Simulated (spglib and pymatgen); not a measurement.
Simulated powder pattern, Cu Kα1, λ = 1.54056 Å (kinematic, ideal powder, no thermal factors, no anomalous dispersion; the 14 strongest lines at most, above 1 %, up to 2θ = 90°):

```tsv
2θ (°)	I/Imax (%)
16.46	29
24.64	13
40.10	40
40.24	49
41.18	77
42.88	13
44.87	100
44.89	13
47.17	27
50.06	28
50.53	32
51.85	32
80.20	14
85.22	13
```

Task: To which candidate does the pattern belong?
A) Sc3(Si2Ni)2, Pnma (No. 62), a = 11.6600 Å, b = 3.9710 Å, c = 11.9100 Å, α = β = γ = 90.00°
B) Sc2V3Ge4, Pnma (No. 62), a = 6.6206 Å, b = 12.7930 Å, c = 6.7902 Å, α = β = γ = 90.00°
C) Sc3Ni11Ge4, P6₃/mmc (No. 194), a = b = 8.0742 Å, c = 8.4293 Å, α = β = 90.00°, γ = 120.00°
D) Sc2Nb3Ge4, Pnma (No. 62), a = 6.8386 Å, b = 13.2957 Å, c = 7.0213 Å, α = β = γ = 90.00°

Result: C, Sc3Ni11Ge4, P6₃/mmc (No. 194), a = b = 8.0742 Å, c = 8.4293 Å, α = β = 90.00°, γ = 120.00°

Other candidates: Sc2Nb3Ge4, DFT-relaxed, Materials Project mp-1200971; Sc3(Si2Ni)2, DFT-relaxed, Materials Project mp-542486; Sc2V3Ge4, DFT-relaxed, Materials Project mp-21719.

The structure is the DFT-relaxed one (GGA, GGA+U or r2SCAN) of Materials Project entry mp-1196023. (spglib and pymatgen; tolerance 0.01 Å.)
